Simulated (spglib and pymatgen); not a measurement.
Simulated powder pattern, Cu Kα1, λ = 1.54056 Å (kinematic, ideal powder, no thermal factors, no anomalous dispersion; the 14 strongest lines at most, above 1 %, up to 2θ = 90°):

```
2θ (°)  I/Imax (%)
------  ----------
30.80          100
40.10           75
44.12           14
47.87           59
52.55           14
58.01           16
64.17           18
67.13           31
73.80          4.9
78.43           13
83.88          8.2
83.89           16
86.59          4.2
89.29          9.5
```

### Question
To which candidate does the pattern belong?
A. Zr(CuP)2, P-3m1 (No. 164), a = b = 3.7971 Å, c = 6.1526 Å, α = β = 90.00°, γ = 120.00°
B. ZrCuGe2, P4/nmm, origin choice 1 (No. 129), a = b = 3.7876 Å, c = 9.1829 Å, α = β = γ = 90.00°
C. ZrMoP, P-62m (No. 189), a = b = 6.9401 Å, c = 3.4453 Å, α = β = 90.00°, γ = 120.00°
D. ZrPRu, P-62m (No. 189), a = b = 6.4544 Å, c = 3.8011 Å, α = β = 90.00°, γ = 120.00°

### Answer
A, Zr(CuP)2, P-3m1 (No. 164), a = b = 3.7971 Å, c = 6.1526 Å, α = β = 90.00°, γ = 120.00°

Other candidates: ZrCuGe2, DFT-relaxed, Materials Project mp-1095201; ZrMoP, DFT-relaxed, Materials Project mp-10300; ZrPRu, DFT-relaxed, Materials Project mp-1178620.

Coordinates from mp-8219 of the Materials Project (computed, not measured). Analysis: spglib and pymatgen, 0.01 Å.
